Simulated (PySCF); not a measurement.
Job for PySCF: D3(BJ) and D4 dispersion corrections on C5H5Cl (SMILES C#C/C(Cl)=C\C).

```python
from pyscf import gto
from pyscf.dispersion import dftd3, dftd4

mol = gto.M(
    atom='''
    C     2.38254312   -0.82183903   -0.04038517
    C     1.50209895   -0.00441935   -0.08150417
    C     0.47901738    0.97056950   -0.13202824
    Cl    1.05667358    2.62007475   -0.34334133
    C    -0.83046654    0.72978427   -0.03432687
    C    -1.43291054   -0.62197525    0.14602650
    H     3.16176779   -1.54283208   -0.00432573
    H    -1.50362386    1.57675901   -0.08994459
    H    -2.11856006   -0.84701494   -0.67590373
    H    -0.67455702   -1.40154289    0.18879419
    H    -2.02198278   -0.65756403    1.06693913
    ''',
    basis='def2-svp',
    charge=0, spin=0, verbose=0, max_memory=1800)
d3, d4 = {}, {}
for xc in ['hf', 'pbe', 'blyp', 'revpbe', 'tpss', 'r2scan', 'b3lyp', 'pbe0', 'bhlyp', 'camb3lyp', 'b2plyp']:
    d3[xc] = float(dftd3.DFTD3Dispersion(mol, xc=xc, version='d3bj', atm=False).get_dispersion()['energy'])
    print(f'D3(BJ) {xc:10s} {d3[xc]:14.8f} Eh')
for xc in ['hf', 'pbe', 'blyp', 'revpbe', 'tpss', 'r2scan', 'b3lyp', 'pbe0', 'bhlyp', 'camb3lyp', 'b2plyp']:
    d4[xc] = float(dftd4.DFTD4Dispersion(mol, xc={'camb3lyp': 'cam-b3lyp'}.get(xc, xc), atm=True).get_dispersion()['energy'])
    print(f'D4     {xc:10s} {d4[xc]:14.8f} Eh')
```

The log:

```
D3(BJ) hf            -0.07365033 Eh
D3(BJ) pbe           -0.00971573 Eh
D3(BJ) blyp          -0.02067655 Eh
D3(BJ) revpbe        -0.02441650 Eh
D3(BJ) tpss          -0.01232555 Eh
D3(BJ) r2scan        -0.00282592 Eh
D3(BJ) b3lyp         -0.01688864 Eh
D3(BJ) pbe0          -0.00849407 Eh
D3(BJ) bhlyp         -0.01315366 Eh
D3(BJ) camb3lyp      -0.00777346 Eh
D3(BJ) b2plyp        -0.00786065 Eh
D4     hf            -0.03388128 Eh
D4     pbe           -0.00947844 Eh
D4     blyp          -0.02091506 Eh
D4     revpbe        -0.03007405 Eh
D4     tpss          -0.01282541 Eh
D4     r2scan        -0.00244784 Eh
D4     b3lyp         -0.01518555 Eh
D4     pbe0          -0.00804152 Eh
D4     bhlyp         -0.01108333 Eh
D4     camb3lyp      -0.00813590 Eh
D4     b2plyp        -0.00667029 Eh
```

The run finished.

Cost: about 0.04 core-seconds (a rough figure).
